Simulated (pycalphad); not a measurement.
All values are pycalphad results on the COST 507 light-alloy database (1999) (1 atm), not direct measurements. These are 1990s assessments: newer ones move some temperatures and phases. Phase fractions are per mole of atoms.

Task: Give the equilibrium state of Al-5.81Zn-15.57Sn (at.%) at 527 °C.

Result: 
```
T = 800.00 K, P = 101325 Pa, N = 1 mol of atoms
G = -35720 J/mol, H = 18483 J/mol, S = 67.75 J/(mol K)  (SER reference)
chemical potentials (J/mol): Al -30361, Zn -53621, Sn -56101
phase             fraction      x(Al)      x(Zn)      x(Sn)
FCC_A1              0.6715     0.9705     0.0282     0.0012
LIQUID              0.3285     0.4094     0.1192     0.4714
```

Task: Give the equilibrium state of Al-5.81Zn-15.57Sn (at.%) at 177 °C.

Result: fcc, fraction 0.823, with 4.6 Zn, <0.01 Sn at.%; bct (Sn), fraction 0.157, with 0.54 Zn, 99.0 Sn at.%; hcp (Zn), fraction 0.020, with 99.51 Zn, 0.03 Sn at.%.

FCC_A1 is fcc.
